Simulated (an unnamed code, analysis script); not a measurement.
# CoO: magnetic anisotropy by several levels

Aim: the energy of CoO against the direction of its moments, and how it hangs on mesh and method.

Calculated with the unnamed code; PBEsol with U = 3.5 eV on Co d (ortho-atomic projectors), PAW set soft_1 (files made for PBE).

Report form: the programs' logs are mostly left out.

In doubt: warnings of the run leave room for a lower electronic state (step 4), so energies may not be the lowest and differences between runs may mislead.

### 1. Set-up

It takes space group Fm-3m (No. 225, cubic). The conventional cell has a = 4.263 Å, b = 4.263 Å, c = 4.263 Å, α = 90.00°, β = 90.00°, γ = 90.00°. Nearest to Co lie 6 O at 2.13 Å. Nearest to O lie 6 Co at 2.13 Å. Farther neighbours and most contacts between anions are not listed.

Structure file:

```cif
data_structure
_symmetry_space_group_name_H-M 'Fm-3m'
_symmetry_Int_Tables_number 225
_cell_length_a 4.2630
_cell_length_b 4.2630
_cell_length_c 4.2630
_cell_angle_alpha 90.000
_cell_angle_beta 90.000
_cell_angle_gamma 90.000
_cell_volume 77.47
loop_
_atom_site_label
_atom_site_type_symbol
_atom_site_symmetry_multiplicity
_atom_site_Wyckoff_symbol
_atom_site_fract_x
_atom_site_fract_y
_atom_site_fract_z
_atom_site_occupancy
Co1 Co 4 a 0.00000 0.00000 0.00000 1
O1 O 4 b 0.50000 0.00000 0.00000 1
```

### 2. Collinear start 1: ferro +

The order that a run ends on hangs on its start, so several orders are typed, some in doubled cells, and the lowest is carried on. The program's own search can turn an unstable start over.

The input, input.yaml:

```yaml
crystal:
  lattice:
    - [0.0, 2.1315, 2.1315]
    - [2.1315, 0.0, 2.1315]
    - [2.1315, 2.1315, 0.0]
  atoms:
    - { symbol: Co, position: [0.0, 0.0, 0.0], spin: 3.0 }
    - { symbol: O, position: [0.5, 0.5, 0.5] }
magnetization:
  spin_polarized: true
kpoints:
  mp_grid: { grid: [8, 8, 8] }
hamiltonian:
  xc: pbesol
  hubbard:
    projectors: ortho-atomic
    sites: [{ species: Co, l: d, u_eff: 3.5 }]
  pseudopotentials: { kind: paw, paw: { folder: soft_1 }, xc_functional: pbe }
scf:
  occupations: { method: fermi_dirac, width: 0.05 }
  max_iter: 120
  convergence: { dr2_threshold: 1.0e-08 }
output:
  write_density: true
  write_potential: true
  elf: true
  volumetric_format: npy
```

Command:

```sh
> dft run input.yaml --threads 1 --pin off --max-ram 2560MiB --backend cpu --events-out ev --progress --plain --runs-dir out
```

Elapsed: 41 s, on 1 thread of Arm Neoverse V1, shared host; peak memory 0.54 GiB.

It ends ferromagnetic, with 2.59 μB on the largest site.

### 3. Collinear start 2: antiferro q=(0,0,1/2) +-

A self-consistent run from these starting moments shows which magnetic state they lead to.

input.yaml, the sections that differ from step 2:

```yaml
crystal:
  lattice:
    - [0.0, 2.1315, 2.1315]
    - [2.1315, 0.0, 2.1315]
    - [4.263, 4.263, 0.0]
  atoms:
    - { symbol: Co, position: [0.0, 0.0, 0.0], spin: 3.0 }
    - { symbol: Co, position: [0.0, 0.0, 0.5], spin: -3.0 }
    - { symbol: O, position: [0.5, 0.5, 0.25] }
    - { symbol: O, position: [0.5, 0.5, 0.75] }
kpoints:
  mp_grid: { grid: [8, 8, 4] }
# magnetization, hamiltonian, scf: as in step 2
# output: removed
```

It took 65 s on 1 thread; peak memory 0.79 GiB.

It ends antiferromagnetic, with 2.52 μB on the largest site.

### 4. Collinear start 3: antiferro q=(0,1/2,1/2) +-

This run holds the same structure in another cell (b 3.014 → 6.029 Å, c 6.029 → 5.221 Å, α 60.0 → 30.0°, β 60.0 → 54.7°).

input.yaml, the sections that differ from step 3:

```yaml
crystal:
  lattice:
    - [0.0, 2.1315, 2.1315]
    - [4.263, 0.0, 4.263]
    - [4.263, 2.1315, 2.1315]
  atoms:
    - { symbol: Co, position: [0.0, 0.0, 0.0], spin: 3.0 }
    - { symbol: Co, position: [0.0, 0.5, 0.0], spin: -3.0 }
    - { symbol: O, position: [0.5, 0.0, 0.5] }
    - { symbol: O, position: [0.5, 0.5, 0.5] }
kpoints:
  mp_grid: { grid: [8, 4, 8] }
# magnetization, hamiltonian, scf: as in step 3
```

Wall time 3.7 min (1 thread); peak memory 1.1 GiB.

It ends antiferromagnetic, with 2.59 μB on the largest site.

### 5. Which start is lowest

```
               typed order  atoms        final state  energy (meV/atom)  largest moment (μB)
                   ferro +      2      ferromagnetic              49.84                 2.59
  antiferro q=(0,0,1/2) +-      4  antiferromagnetic               0.00                 2.52
antiferro q=(0,1/2,1/2) +-      4  antiferromagnetic              59.55                 2.59
```

The session goes on from the lowest state with moments found, typed antiferro q=(0,0,1/2) +-.

Spin moment in the atom's sphere by atom:

```
atom  spin moment in the atom's sphere (μB)
 Co1                                   2.52
 Co2                                  -2.52
  O3                                   0.00
  O4                                   0.00
```

Tables count atoms from 1; parts of the log count from 0.

The folder named start holds the saved collinear state.

### 6. Moments along the order's wavevector [-1-11], mesh 6×6×3

Spin–orbit coupling ties the moments to the lattice. One self-consistent run is made for each direction, alike in all else.

The input, input.yaml:

```yaml
crystal:
  lattice:
    - [0.0, 2.1315, 2.1315]
    - [2.1315, 0.0, 2.1315]
    - [4.263, 4.263, 0.0]
  atoms:
    - { symbol: Co, position: [0.0, 0.0, 0.0], spin: 2.52, spin_axis: [-0.57735, -0.57735, 0.57735] }
    - { symbol: Co, position: [0.0, 0.0, 0.5], spin: 2.52, spin_axis: [0.57735, 0.57735, -0.57735] }
    - { symbol: O, position: [0.5, 0.5, 0.25] }
    - { symbol: O, position: [0.5, 0.5, 0.75] }
kpoints:
  mp_grid: { grid: [6, 6, 3] }
hamiltonian:
  xc: pbesol
  hubbard:
    projectors: ortho-atomic
    sites: [{ species: Co, l: d, u_eff: 3.5 }]
  pseudopotentials: { kind: paw_fr, paw: { folder: soft_1 }, xc_functional: pbe }
scf:
  occupations: { method: fermi_dirac, width: 0.05 }
  max_iter: 120
  convergence: { dr2_threshold: 1.0e-08 }
basis:
  ecutwfc: 420.0
magnetization:
  noncollinear: true
  spin_orbit: true
output:
  hubbard: { sites: [{ species: Co, l: d }] }
```

Wall time 30 s (1 thread); peak memory 0.47 GiB.

It ends antiferromagnetic, with 2.51 μB on the largest site. The orbital moment of Co no. 1 has a size of 1.2 μB.

Orbital moment of the d or f shell by atom:

```
atom  x (μB)  y (μB)  z (μB)  size
 Co1   -0.71   -0.71    0.71  1.24
 Co2    0.71    0.71   -0.71  1.24
```

### 7. Moments across it, along [011], mesh 6×6×3

input.yaml, the sections that differ from step 6:

```yaml
crystal:
  lattice:
    - [0.0, 2.1315, 2.1315]
    - [2.1315, 0.0, 2.1315]
    - [4.263, 4.263, 0.0]
  atoms:
    - { symbol: Co, position: [0.0, 0.0, 0.0], spin: 2.52, spin_axis: [0.0, 0.707107, 0.707107] }
    - { symbol: Co, position: [0.0, 0.0, 0.5], spin: 2.52, spin_axis: [0.0, -0.707107, -0.707107] }
    - { symbol: O, position: [0.5, 0.5, 0.25] }
    - { symbol: O, position: [0.5, 0.5, 0.75] }
# kpoints, hamiltonian, scf, basis, magnetization, output: as in step 6
```

The job ended after 95 s (1 thread; peak memory 0.54 GiB).

It ends antiferromagnetic, with 2.51 μB on the largest site. The orbital moment of Co no. 1 has a size of 0.26 μB.

Between step 6 and this run (direction across it, along [011]) the value for the largest orbital moment of the d or f shell moves from 1.24 μB to 0.260 μB (-79 %).

### 8. Moments across it, along [-21-1], mesh 6×6×3

input.yaml, the sections that differ from step 7:

```yaml
crystal:
  lattice:
    - [0.0, 2.1315, 2.1315]
    - [2.1315, 0.0, 2.1315]
    - [4.263, 4.263, 0.0]
  atoms:
    - { symbol: Co, position: [0.0, 0.0, 0.0], spin: 2.52, spin_axis: [-0.816497, 0.408248, -0.408248] }
    - { symbol: Co, position: [0.0, 0.0, 0.5], spin: 2.52, spin_axis: [0.816497, -0.408248, 0.408248] }
    - { symbol: O, position: [0.5, 0.5, 0.25] }
    - { symbol: O, position: [0.5, 0.5, 0.75] }
# kpoints, hamiltonian, scf, basis, magnetization, output: as in step 7
```

Elapsed: 2.4 min, on 1 thread; peak memory 0.55 GiB.

It ends antiferromagnetic, with 2.51 μB on the largest site. The orbital moment of Co no. 1 has a size of 0.26 μB.

Between step 6 and this run (direction across it, along [-21-1]) the value for the largest orbital moment of the d or f shell moves from 1.24 μB to 0.261 μB (-79 %).

### 9. Moments along the order's wavevector [-1-11], mesh 8×8×4

The anisotropy is a small difference of large sums over k, so the mesh is changed to 8×8×4.

input.yaml, the sections that differ from step 8:

```yaml
crystal:
  lattice:
    - [0.0, 2.1315, 2.1315]
    - [2.1315, 0.0, 2.1315]
    - [4.263, 4.263, 0.0]
  atoms:
    - { symbol: Co, position: [0.0, 0.0, 0.0], spin: 2.52, spin_axis: [-0.57735, -0.57735, 0.57735] }
    - { symbol: Co, position: [0.0, 0.0, 0.5], spin: 2.52, spin_axis: [0.57735, 0.57735, -0.57735] }
    - { symbol: O, position: [0.5, 0.5, 0.25] }
    - { symbol: O, position: [0.5, 0.5, 0.75] }
kpoints:
  mp_grid: { grid: [8, 8, 4] }
# hamiltonian, scf, basis, magnetization, output: as in step 8
```

It took 64 s on 1 thread; peak memory 0.55 GiB.

It ends antiferromagnetic, with 2.51 μB on the largest site. The orbital moment of Co no. 1 has a size of 1.2 μB.

### 10. Force theorem on 8×8×4

The force theorem adds spin–orbit coupling to the states of one collinear run, with charge and longitudinal magnetisation frozen, and gives all directions at once.

The input, input.yaml:

```yaml
crystal:
  lattice:
    - [0.0, 2.1315, 2.1315]
    - [2.1315, 0.0, 2.1315]
    - [4.263, 4.263, 0.0]
  atoms:
    - { symbol: Co, position: [0.0, 0.0, 0.0], spin: 2.52 }
    - { symbol: Co, position: [0.0, 0.0, 0.5], spin: -2.52 }
    - { symbol: O, position: [0.5, 0.5, 0.25] }
    - { symbol: O, position: [0.5, 0.5, 0.75] }
magnetization:
  spin_polarized: true
kpoints:
  mp_grid: { grid: [8, 8, 4] }
hamiltonian:
  xc: pbesol
  hubbard:
    projectors: ortho-atomic
    sites: [{ species: Co, l: d, u_eff: 3.5 }]
  pseudopotentials: { kind: paw, paw: { folder: soft_1 }, xc_functional: pbe }
scf:
  occupations: { method: fermi_dirac, width: 0.05 }
  max_iter: 120
  convergence: { dr2_threshold: 1.0e-08 }
basis:
  ecutwfc: 420.0
output:
  eigenstates:
    nscf_kmesh: { grid: [8, 8, 4] }
    top_band: c44
    magnetocrystalline_anisotropy:
      directions:
        - [-0.57735, -0.57735, 0.57735]
        - [0.0, 0.707107, 0.707107]
        - [-0.816497, 0.408248, -0.408248]
checkpoint:
  read: start
```

It took 2.5 min on 1 thread; peak memory 0.78 GiB.

magnetocrystalline_anisotropy.tsv:

```text
# direction_x	direction_y	direction_z	energy_mev	energy_tetrahedra_mev	beyond_first_order_mev	atom_0_mev	atom_1_mev	atom_2_mev	atom_3_mev	orbital_0_along_direction_mub	orbital_1_along_direction_mub	orbital_2_along_direction_mub	orbital_3_along_direction_mub
# format = dft-magnetocrystalline-anisotropy/3
# nscf_kmesh_grid = 8 8 4
# nscf_kmesh_shift = 0 0 0
# n_bands = 67
# occupation_method = fermi_dirac
# smearing_width_ev = 0.05
# xc_rung = gga
# a1_ang = 0 2.1315 2.1315
# a2_ang = 2.1315 0 2.1315
# a3_ang = 4.263 4.263 0
# atom = 0 Co 0 0 0
# atom = 1 Co 0 0 0.5
# atom = 2 O 0.5 0.5 0.25
# atom = 3 O 0.5 0.5 0.75
# kernel_functional = own
# kernel_scale = 1.01313
# goldstone_residual = 0.00656381
# bands_end_over_fermi_ev = 49.1454
# easy_direction_run = 2
# easy_direction_tetrahedra = 2
-0.57735	-0.57735	0.57735	0	0	0.0474698	0	0	0	0	0.160704	-0.160704	2.91792e-09	2.91655e-09
0	0.707107	0.707107	-0.228907	-0.228907	0.264117	-0.205239	-0.205163	-0.0294256	-0.0294256	0.256384	-0.256379	3.55247e-08	3.55271e-08
-0.816497	0.408248	-0.408248	-0.22891	-0.22891	0.264137	-0.205241	-0.205165	-0.0294255	-0.0294255	0.256384	-0.256379	3.55263e-08	3.55237e-08
```

The spin–orbit runs not shown (2) differ from those above in the direction alone.

### 11. Spin and orbital moments

Atoms are numbered from 1 in the order of the input (the log counts from 0); those that repeat these sizes, with either sign, are left out. Spin and orbital moments of the d and f shells:

```
         method           basis   mesh                             direction      atom  shell spin along it (μB)  orbital moment along it (μB)
self-consistent  PAW set soft_1  6x6x3  along the order's wavevector [-1-11]  Co no. 1                     2.612                         1.237
self-consistent  PAW set soft_1  6x6x3                across it, along [011]  Co no. 1                      2.62                        0.2604
self-consistent  PAW set soft_1  6x6x3              across it, along [-21-1]  Co no. 1                     2.619                        0.2606
self-consistent  PAW set soft_1  8x8x4  along the order's wavevector [-1-11]  Co no. 1                     2.612                         1.237
self-consistent  PAW set soft_1  8x8x4                across it, along [011]  Co no. 1                      2.62                        0.2605
self-consistent  PAW set soft_1  8x8x4              across it, along [-21-1]  Co no. 1                     2.616                        0.2604
```

### 12. Summary of results

```yaml
shell_spin_of_co_no_1_moments_across_it_along_011: 2.62 μB
orbital_moment_of_co_no_1_along_its_axis_moments_across_it_along_011: 0.261 μB
```

In words: On Co no. 1 the orbital moment is parallel to the spin and runs from 0.26 to 1.2 μB over directions and meshes. Between directions the runs differ in their moments or in the partial filling of levels by more than a turn of the moments should cause, so their energies are not subtracted and no easy axis is named. The runs on the finest mesh spread over 190 meV a cell. Only this order was carried on, and the real compound can order otherwise.

[Logs and program files are shortened in this print: banners, set-up blocks, solver, clock and traceback lines can be left out without a mark of their own.]

[Logs are printed without paths, hosts, clocks, repeated set-up lines and the standing remarks that a program may print on its own settings, such as how far it seeks lower states.]

[Hosts, paths, dates, database ids (printed as entryN), source tags and the programs' standing remarks are cut or masked in the printed files.]
